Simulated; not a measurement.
# Stack of 2H-WSSe under 2H-WS2, shifted by a third of the diagonal in a perpendicular field, part 2 of 2

Aim: how the stack of 2H-WSSe under 2H-WS2, shifted by a third of the diagonal screens a field along its normal, and what the field does to its bands. A positive field points along +c.

Plane-wave DFT, PBE-D3(BJ), built-in PAW.

So far. Step 2 (Relaxing the slab): The lattice constant a goes from 3.215 to 3.189 Å.

### 3. Single point, field 0, start network

A sawtooth potential applies the field, turning back in the middle of the vacuum. With the dipole correction the typed value is the field outside the slab. The induced dipole is small, so the SCF threshold is tight.

The cell differs from the one that the last finished run ended in (c 51.180 → 27.301 Å).

File input.yaml:

```yaml
crystal:
  lattice:
    - [3.1887896747, 0.0, 0.0]
    - [-1.5943948373, 2.7615728656, 0.0]
    - [0.0, 0.0, 27.3013030907]
  atoms:
    - { symbol: Se, position: [0.3333333333, 0.6666666667, 0.3296545945] }
    - { symbol: W, position: [0.0, 0.0, 0.3930425085] }
    - { symbol: S, position: [0.3333333333, 0.6666666667, 0.4498253461] }
    - { symbol: S, position: [0.6666666667, 0.3333333333, 0.5557699605] }
    - { symbol: W, position: [0.3333333333, 0.6666666667, 0.6130126768] }
    - { symbol: S, position: [0.6666666667, 0.3333333333, 0.6703454055] }
kpoints:
  mp_grid: { grid: [18, 18, 1] }
  band_path:
    path: [[0, 0, 0], [0.5, 0, 0], [0.33333333, 0.33333333, 0], [0, 0, 0]]
    npoints: 16
hamiltonian:
  xc: pbe
  dispersion: d3bj
scf:
  occupations: { method: fermi_dirac, width: 0.02585 }
  convergence: { dr2_threshold: 1.0e-10 }
efield:
  axis: 3
  dipole_correction: true
  ramp_position: 0.97
  ramp_width: 0.06
  amplitude: 0
output:
  dos: { projected: true, e_range: [-6, 5] }
  write_potential: true
  write_density: true
  volumetric_format: npy
  elf: true
```

Started as:

```bash
dft run input.yaml --threads 2 --pin off --max-ram 3072MiB --backend cpu --events-out ev --progress --plain --runs-dir out
```

Numbers of over 12 decimals in the logs are rounded to 6 here.

The log of the run:

```text
[...]
Crystal: 6 atoms, lattice volume = 240.417 Å³
Basis set: ecut = 420 eV, 4747 PW (Γ)
Bands: 38, of which v1, the nominal top of the filled ones, is band 31 counted from 1 (30 counted from 0)
Symmetry: 6 space group operations
[...]
k-points: 37 of 324 (time reversal used)
[...]
SCF iter   1: F=—  HF=-28951.619742 eV  |F-HF|=—  |Δ(HF+E_count)|=         —  Δρ=4.17e-3  dr2=2.10e-1  ethr=1.77e-3  p=-0.060 e·Å  D=-4.51e-2 V/Å  ΔV_dip=1.23 eV  dr2_dipole=2.22e-2  V_vac-E_F(+/−)=4.83/3.60 eV  ⟨swp⟩=10.0  Hψ=6829  notcnv=0
efield: sawtooth ramp at fractional position 0.9700 (set: `efield.ramp_position`, or a place that a band, a saddle search or an elastic batch's reference lends), width 0.0600; the density the first Hamiltonian is built on has a dipole p = -0.060 e·Å; the dipole correction subtracts the counter field D = -4.51e-2 V/Å, which shifts the + side's vacuum level by +1.23 eV against the − side's; the planar-averaged density in the ramp window peaks in size at 1.9e-5 e/Å³
[...]
SCF iter   2: F=—  HF=-28951.619575 eV  |F-HF|=—  |Δ(HF+E_count)|=   1.67e-4  Δρ=2.91e-3  dr2=1.08e-1  ethr=3.39e-4  p=-0.025 e·Å  D=-1.87e-2 V/Å  ΔV_dip=0.51 eV  dr2_dipole=1.15e-2  V_vac-E_F(+/−)=4.69/4.18 eV  ⟨swp⟩=3.0  Hψ=2243  notcnv=0  defer=61
[...]
SCF iter  12: F=-28951.614465 eV  HF=-28951.614465 eV  |F-HF|=4.00e-11  |Δ(HF+E_count)|=  9.79e-10  Δρ=1.51e-7  dr2=5.87e-11  ethr=1.00e-12  p=-0.032 e·Å  D=-2.44e-2 V/Å  ΔV_dip=0.67 eV  dr2_dipole=2.00e-14  V_vac-E_F(+/−)=4.59/3.92 eV  ⟨swp⟩=9.0  Hψ=5544  notcnv=0
SCF 1 converged in 12 iterations: F = -28951.614465 eV  dr2 = 5.87e-11
[...]
NSCF: frozen V_eff on 49 k-points
efield: sawtooth ramp at fractional position 0.9700 (kept from the solve that this one continues, or follows in the run), width 0.0600; the density the first Hamiltonian is built on has a dipole p = -0.032 e·Å; the dipole correction subtracts the counter field D = -2.44e-2 V/Å, which shifts the + side's vacuum level by +0.67 eV against the − side's; the planar-averaged density in the ramp window peaks in size at 6.2e-6 e/Å³
WARN: The output density's exchange-correlation potential varies sharply where the density is thin. Do not read a vacuum level from v_tot or v_xc, or from such a field of the output density. On a cell that repeats whose density bears no net charge and no dipole along the vacuum's axis use v_es (v_loc + v_h of the components); under efield.dipole_correction with no amplitude use v_es + v_field, which holds any externa [...]
SCF converged after 12 iterations
Free energy (F): -28951.614465 eV
[...]
Internal energy: -28951.614465 eV  (E = F + TS)
E sigma→0 (E₀):  -28951.614465 eV
Fermi energy:    3.481550 eV
Dipole field:    D = -0.024364 V/Å  (p = -0.032371 e·Å, saw-weighted, corrected)
Work function:   Φ+ = 4.5862 eV   Φ− = 3.9210 eV
Levels:          The Fermi level and band energies are counted from a zero that moves with the ramp; work functions are not
[...]
--- Band table (eV; the first three rows and the last of 37) ---
  k-point 0: bands = [... 27 lower, 1.2878, 1.2878, 2.0076, 2.9197, 5.1907, 5.1907, 5.3210, 5.3210, ... 3 higher]
  k-point 1: bands = [... 27 lower, 1.2131, 1.2571, 2.0072, 2.8399, 5.1500, 5.2469, 5.2649, 5.3108, ... 3 higher]
  k-point 2: bands = [... 27 lower, 1.0321, 1.1819, 1.9781, 2.5950, 4.9444, 5.0386, 5.1448, 5.1666, ... 3 higher]
  k-point 36: bands = [... 27 lower, -0.0457, 0.0038, 2.3252, 2.4194, 4.1184, 4.3655, 5.3588, 5.6345, ... 3 higher]
```

It took 69 s on 2 threads of Intel Xeon at 2.50GHz (Skylake/Cascade Lake), shared host; peak memory 0.71 GiB; 2.2 min of CPU time.

Numbers from this step:

- gap on the k-mesh: 1.173 eV
- dipole along the normal: -0.03237 e·Å
- gap along the path: 1.173 eV
- smallest direct gap along the path: 1.699 eV
- step between the vacuum levels: 0.6652 eV
- ionisation energy, upper face: 5.148 eV
- electron affinity, upper face: 3.975 eV
- ionisation energy, lower face: 4.483 eV
- gap, the smaller of path and mesh: 1.173 eV

Running mean over a fixed 2.7 Å (it still follows the layers) of the planar mean; the ramp of the sawtooth is left out. Electron's electrostatic potential energy less the Fermi level against z:

z (Å), electron's electrostatic potential energy less the Fermi level (eV) and a bar from the least value:
```
        4        3.9 #############################
        5        3.9 #############################
        6        3.9 #############################
        7        2.9 ###########################
        8       -0.8 ####################
        9       -5.3 ############
       10      -10.8 ##
       11      -11.6 
       12       -8.6 ######
       13       -2.4 #################
       14       -1.5 ###################
       15       -5.1 ############
       16      -11.6 
       17      -11.9 
       18       -8.7 ######
       19       -2.1 ##################
       20        2.8 ###########################
       21        4.5 ##############################
       22        4.6 ##############################
       23        4.6 ##############################
       24        4.6 ##############################
```

The density of states has structure finer than the step of the table below, so its rows give means over 0.25 eV, whole bins alone (the curve runs from -6 to 1.72 eV). Peaks (eV: height): -5.610: 13.3, -5.530: 9.21, -5.310: 14.6, -4.620: 9.47, -4.480: 10.9, -4.370: 10.5, 1.550: 12.7.

Density of states against energy, zero at the Fermi level of the run, which the smearing sets inside the gap; means over each step:

energy (eV), density of states (states/eV a cell) and a bar:
```
    -5.75        3.5 #############
    -5.50        6.5 ########################
    -5.25        6.4 #######################
    -5.00        2.1 ########
    -4.75        4.7 #################
    -4.50        7.3 ###########################
    -4.25        5.3 ###################
    -4.00        3.4 ############
    -3.75        3.6 #############
    -3.50        5.5 ####################
    -3.25        6.2 #######################
    -3.00        6.0 ######################
    -2.75        4.4 ################
    -2.50        4.8 ##################
    -2.25        2.6 ##########
    -2.00        4.5 ################
    -1.75        5.3 ###################
    -1.50        3.4 ############
    -1.25        1.3 #####
    -1.00        0.3 #
    -0.75        0.3 #
    -0.50        0.0 
    -0.25        0.0 
     0.00        0.0 
     0.25        0.0 
     0.50        0.0 
     0.75        2.1 ########
     1.00        3.7 ##############
     1.25        5.1 ###################
     1.50        8.2 ##############################
```

Projected DOS per atom over height of the atomic layer and energy from the Fermi level. Layers: Se W S S W S from below.

Ten even steps from '0' (0.00 states/eV) to '9' (3.02 states/eV), each cell a mean:
```
271292
140151
130020
000000
000000
000000
000000
000000
010010
151030
131161
221111
321303
423313
323434
122121
122121
334333
212222
222111
334444
111111
```
Columns: height of the atomic layer (Å) from 9 to 18.3 (not evenly spaced); rows upwards: energy from the Fermi level (eV) from -5.96 to 1.69.

Electronic bands along the path, in eV, zero at the Fermi level of the run, which the smearing sets inside the gap:

```csv
point,band 28,band 29,band 30,band 31,band 32,band 33,band 34,band 35
Γ,-2.19,-2.19,-1.47,-0.56,1.71,1.71,1.84,1.84
halfway,-2.66,-2.52,-2.02,-1.89,0.87,1.32,1.36,1.55
M,-2.46,-2.11,-2.00,-1.94,1.67,1.82,2.01,2.11
halfway,-3.36,-3.23,-1.60,-1.40,1.35,1.46,2.30,2.33
K,-3.53,-3.48,-1.16,-1.06,0.64,0.88,1.88,2.15
halfway,-2.59,-2.44,-2.01,-1.78,0.61,0.98,1.60,1.64
Γ,-2.19,-2.19,-1.47,-0.56,1.71,1.71,1.84,1.84
```

Valence density in the ca plane at fractional y = 0.667, with atoms of Se and S and W within 0.2 Å of it. It is the smooth field of the valence electrons, not physical close to the nuclei.

Values in e/Å³, 5 rows by 16 columns, each cell a mean:
```
 0  0  0  0  0  0  0  1  0  0  0  0  0  0  0  0
 0  0  0  0  0  0  0  0  0  0  0  0  0  1  0  0
 0  0  0  0  0  8  2  0  1  1  0  0  1  4  1  0
 0  0  0  0  0 14  3  0  1  1  0  0  1  5  1  0
 0  0  0  0  0  1  1  0  1  1  0  0  0  1  0  0
```
Columns run along c (16.0 Å, from fractional 0.13 to 0.71 of the cell), rows up along a (3.2 Å). Atoms in or near the plane, at fractional coordinates: Se at (0.33, 0.33), S at (0.45, 0.33), W at (0.61, 0.33).

ELF in the ca plane at fractional y = 0.667, with atoms of Se and S and W within 0.2 Å of it. It is the smooth field of the valence electrons, not physical close to the nuclei.

Ten even steps from '0' (0.00) to '9' (0.92), each cell a mean:
```
00000000000012233312321233100268876433467887
00000000000001233212321222100268876433467887
00000000001356777632224677630146775222246765
00000000014789877763237888983013442467524432
00000000136899733663247524996001223743742210
00000000136899723663247514996000123743742210
00000000024799877763237878993002332477523321
00000000001367777642224788741136764233246765
```
Columns run along c (16.0 Å, from fractional 0.13 to 0.71 of the cell), rows up along a (3.2 Å). Atoms in or near the plane, at fractional coordinates: Se at (0.33, 0.33), S at (0.45, 0.33), W at (0.61, 0.33).

Electrostatic potential energy in the ca plane at fractional y = 0.667, with atoms of Se and S and W within 0.2 Å of it. With pseudopotentials it is smooth inside the atoms' cores, unlike the true potential.

Ten even steps from '0' (-42 eV) to '9' (8 eV), each cell a mean:
```
99999999999999999999988655789999999877888888
99999999999999999999998655789999999877888888
99999999999999999987788777788889999988876667
99999999999999999855557888863258999999851014
99999999999999999757755898721216999999710001
99999999999999999657755898721216999999710001
99999999999999999855547888852247999999740004
99999999999999999987678777787789999988876567
```
Columns run along c (16.0 Å, from fractional 0.07 to 0.65 of the cell; values clipped at the 3rd and 97th percentile), rows up along a (3.2 Å). Atoms in or near the plane, at fractional coordinates: Se at (0.33, 0.33), S at (0.45, 0.33), W at (0.61, 0.33).

The gap is 1.17 eV, with the valence edge 5.15 eV and the conduction edge 3.97 eV under the upper vacuum level. Spin-orbit coupling, left out in this run, matters for the bands of elements this heavy.

### 4. Single point, field 0.1 V/Å

input.yaml: that of step 3 with these lines changed.

```diff
@@ -26,7 +26,6 @@
   dipole_correction: true
-  ramp_position: 0.97
-  ramp_width: 0.06
-  amplitude: 0
+  ramp_position: 0.9542
+  ramp_width: 0.0861
+  amplitude: 0.1
 output:
-  dos: { projected: true, e_range: [-6, 5] }
   write_potential: true
@@ -34,2 +33 @@
   volumetric_format: npy
-  elf: true
```

The log of the run:

```text
[...]
Crystal: 6 atoms, lattice volume = 240.417 Å³
Basis set: ecut = 420 eV, 4747 PW (Γ)
Bands: 38, of which v1, the nominal top of the filled ones, is band 31 counted from 1 (30 counted from 0)
Symmetry: 6 space group operations
[...]
k-points: 37 of 324 (time reversal used)
[...]
k-point 0: bands = [... 27 lower, 1.2442, 1.2442, 2.0168, 2.9274, 5.2312, 5.2312, 5.3423, 5.3423, ... 3 higher]
  k-point 1: bands = [... 27 lower, 1.1693, 1.2124, 2.0175, 2.8472, 5.1956, 5.2842, 5.2922, 5.3607, ... 3 higher]
  k-point 2: bands = [... 27 lower, 0.9877, 1.1474, 1.9894, 2.6017, 4.9300, 5.0712, 5.1574, 5.2016, ... 3 higher]
  k-point 36: bands = [... 27 lower, -0.0298, 0.0013, 2.3716, 2.3761, 4.1647, 4.3229, 5.3226, 5.6799, ... 3 higher]
[key lines of the parts left out:]
SCF converged after 16 iterations
Free energy (F): -28951.613788 eV
Fermi energy:    3.473336 eV
Dipole field:    D = 0.014182 V/Å  (p = 0.018842 e·Å, saw-weighted, corrected)
```

Run time: 74 s. Hardware: 2 threads; peak memory 0.7 GiB; 2.4 min of CPU time.

The dipole is 0.0188 e·Å, 0.0512 e·Å from its value without field, and the gap 1.139 eV.

### 5. Atoms held, field -0.1 V/Å

input.yaml: that of step 4 with these lines changed.

```diff
@@ -28,3 +28,3 @@
   ramp_width: 0.0861
-  amplitude: 0.1
+  amplitude: -0.1
 output:
```

The log of the run:

```text
[...]
Crystal: 6 atoms, lattice volume = 240.417 Å³
Basis set: ecut = 420 eV, 4747 PW (Γ)
Bands: 38, of which v1, the nominal top of the filled ones, is band 31 counted from 1 (30 counted from 0)
Symmetry: 6 space group operations
[...]
k-points: 37 of 324 (time reversal used)
[...]
k-point 0: bands = [... 27 lower, 1.3343, 1.3343, 1.9994, 2.9183, 5.1500, 5.1500, 5.2905, 5.2905, ... 3 higher]
  k-point 1: bands = [... 27 lower, 1.2598, 1.3047, 1.9977, 2.8390, 5.1059, 5.2072, 5.2344, 5.2632, ... 3 higher]
  k-point 2: bands = [... 27 lower, 1.0795, 1.2251, 1.9667, 2.5959, 4.9292, 5.0163, 5.1294, 5.1549, ... 3 higher]
  k-point 36: bands = [... 27 lower, -0.0895, 0.0421, 2.2817, 2.4657, 4.0750, 4.4109, 5.3968, 5.5918, ... 3 higher]
[key lines of the parts left out:]
SCF converged after 16 iterations
Free energy (F): -28951.620262 eV
Fermi energy:    3.482601 eV
Dipole field:    D = -0.062902 V/Å  (p = -0.083574 e·Å, saw-weighted, corrected)
```

Run time: 74 s. Hardware: 2 threads; peak memory 0.69 GiB.

The dipole is -0.0836 e·Å, -0.0512 e·Å from its value without field, and the gap 1.157 eV.

### 6. Response, atoms held

This step: plane-wave DFT, PBE-D3(BJ), built-in PAW; response to a field along the normal, atoms held.

The dipoles give the slope, and the difference of two potentials shows where the field is screened.

Numbers from this step:

- equivalent conductor thickness p/(ε₀AE): 10.52 Å
- distance between the outer atoms: 9.301 Å

The dipole of the cell by applied field:

```
applied field (V/Å)  dipole of the cell (e·Å)
            -0.1000                   -0.0836
             0.0000                   -0.0324
             0.1000                    0.0188
```

Local field over the applied field, running mean. From the potentials at -0.1 and 0.1 V/Å; running mean over 2.8 Å. Local field over applied field against z:

| z (Å) | local field over applied field |
| --- | --- |
| 4.5 | 0.998 |
| 5.0 | 0.994 |
| 5.5 | 0.982 |
| 6.0 | 0.953 |
| 6.5 | 0.884 |
| 7.0 | 0.764 |
| 7.5 | 0.611 |
| 8.0 | 0.447 |
| 8.5 | 0.286 |
| 9.0 | 0.158 |
| 9.5 | 0.0804 |
| 10.0 | 0.0477 |
| 10.5 | 0.0356 |
| 11.0 | 0.0440 |
| 11.5 | 0.0687 |
| 12.0 | 0.112 |
| 12.5 | 0.178 |
| 13.0 | 0.235 |
| 13.5 | 0.263 |
| 14.0 | 0.261 |
| 14.5 | 0.230 |
| 15.0 | 0.170 |
| 15.5 | 0.106 |
| 16.0 | 0.0653 |
| 16.5 | 0.0448 |
| 17.0 | 0.0474 |
| 17.5 | 0.0740 |
| 18.0 | 0.137 |
| 18.5 | 0.248 |
| 19.0 | 0.397 |
| 19.5 | 0.562 |
| 20.0 | 0.718 |
| 20.5 | 0.852 |
| 21.0 | 0.938 |
| 21.5 | 0.977 |
| 22.0 | 0.992 |
| 22.5 | 0.997 |
| 23.0 | 0.999 |

Electrons, planar mean, per unit field. Table of induced electron density by z:

```
z (Å)  induced electron density (e/Å³ per V/Å)
  4.5                                   7.0e-6
  5.0                                   2.2e-5
  5.5                                   6.5e-5
  6.0                                   1.9e-4
  6.5                                   5.1e-4
  7.0                                  0.00127
  7.5                                  0.00270
  8.0                                  0.00355
  8.5                                  0.00153
  9.0                                   8.4e-4
  9.5                                   4.6e-4
 10.0                                  -7.9e-4
 10.5                                  -3.4e-5
 11.0                                   3.2e-4
 11.5                                   2.2e-4
 12.0                                  -7.2e-4
 12.5                                  -8.4e-4
 13.0                                 -0.00207
 13.5                                 -0.00108
 14.0                                  0.00131
 14.5                                  0.00203
 15.0                                   7.8e-4
 15.5                                   6.9e-4
 16.0                                  -3.2e-4
 16.5                                  -2.9e-4
 17.0                                   2.1e-4
 17.5                                   4.5e-4
 18.0                                  -9.2e-4
 18.5                                  -9.4e-4
 19.0                                 -0.00303
 19.5                                 -0.00327
 20.0                                 -0.00169
 20.5                                  -6.7e-4
 21.0                                  -2.5e-4
 21.5                                  -8.4e-5
 22.0                                  -2.8e-5
 22.5                                  -8.8e-6
 23.0                                  -2.8e-6
```

The smaller of the gaps on the path and on the k-mesh, counted as 0 under 0.03 eV. The gap by applied field:

```csv
applied field (V/Å),gap (eV)
-0.1000,1.16
0.0000,1.17
0.1000,1.14
```

By hand: between -0.1 and 0.1 V/Å the dipole changes by 0.1024 e·Å, a slope of 0.5121 e·Å²/V. A perfect conductor of thickness t has p = ε₀AEt, so t = 180.95 × 0.5121 / 8.806 = 10.52 Å (e/ε₀ = 180.95 V·Å, A in Å²).

The induced dipole is that of a conductor 10.52 Å thick.

### 7. Summary of results

| Property | Result |
| --- | --- |
| gap without field | 1.17 eV |
| ionisation energy, upper face | 5.15 eV |
| electron affinity, upper face | 3.97 eV |
| step between the vacuum levels | 0.665 eV |
| equivalent conductor thickness, atoms held | 10.5 Å |

What this shows: The induced dipole equals that of a perfect conductor 10.52 Å thick, while the outer atoms lie 9.30 Å apart; an out-of-plane ε follows only once a thickness t is chosen, by 1 − 1/ε = 10.52 Å / t. The two faces differ: the vacuum level above lies 0.67 eV higher than the one below. The gap goes from 1.17 eV to 1.16 eV at -0.1 V/Å. Semilocal functionals give gaps that are too small, and excitons are not included. Spin-orbit coupling is left out, which matters for the bands of elements this heavy.

[Logs are printed without paths, hosts, clocks, repeated set-up lines and the standing remarks that a program may print on its own settings, such as how far it seeks lower states.]

[Hosts, paths, dates, database ids (printed as entryN), source tags and the programs' standing remarks are cut or masked in the printed files.]

[Maps of the electrostatic potential energy from the program leave out the sawtooth potential of an applied field or a dipole correction, so their vacuum need not be flat; planar profiles and work functions include it.]

[The density of states shown here was stored with 400 of the rows of the run's finer table, so its peaks can read low, often by over a quarter, or be missed, and its means over a window can be off by a tenth or more.]
